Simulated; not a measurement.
Input for the program: R-CCSD(T)/aug-cc-pV(T+d)Z on PH3 (SMILES P). Files ending in .json are basis or fitting sets from the Basis Set Exchange.

Input for the program:
```yaml
crystal:
  periodic: [false, false, false]
  atoms:
    - {symbol: P, position_ang: [0.46594551, 0.04365740, 0.27277868]}
    - {symbol: H, position_ang: [-0.91299656, -0.17786420, 0.04703870]}
    - {symbol: H, position_ang: [0.27891619, 1.35649639, 0.76593879]}
    - {symbol: H, position_ang: [0.70849760, 0.48006517, -1.06108161]}
basis:
  gaussian:
    orbitals: aug-cc-pV_T+d_Z.json
magnetization: {spin_polarized: false}
correlation: {method: ccsd_t, electrons: outside_noble_gas}
scf: {lower_state_search: off}
```

Give the final energy of this run.

-342.6990 hartree (reference determinant -342.4905, T1 diagnostic 0.014).

How many basis functions does it have, and what does it roughly cost on one machine?

124 functions; roughly 5 core-seconds.
